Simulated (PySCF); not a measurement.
Gas-phase reaction: BCl2NH2 + BCl3 = 2 BH + 5 Cl + N

Computed with PySCF and rigid-rotor harmonic-oscillator thermochemistry at 1 bar. † marks an energy on the PBE0/def2-TZVP geometry and frequencies; other levels use their own. Open shells (unrestricted): Cl (multiplicity 2), N (multiplicity 4); the rest are closed-shell singlets. Spin-orbit splitting is ignored; it lowers the true energy and changes the entropy of Cl. B3LYP is the form with VWN-RPA correlation. BCl2NH2: computed as isolated molecules; such fragments, hydroxides, amides, oligomers or adducts are transient or little studied in the gas.

PBE/def2-SVP gives ΔH°(298 K) = 2998 kJ.

**Question.** What do B3LYP/def2-TZVP†, r2SCAN/def2-TZVP†, PBE/def2-TZVP† give?

**Answer.** B3LYP/def2-TZVP†: 2740 kJ; r2SCAN/def2-TZVP†: 2892 kJ; PBE/def2-TZVP†: 2935 kJ. For scale, ΔH°(298 K) is 2998 kJ at this level, 2836 kJ at ωB97M-V/def2-TZVP†, and runs from 2017 to 3350 kJ over the 20 levels computed († marks an energy on the PBE0/def2-TZVP geometry).
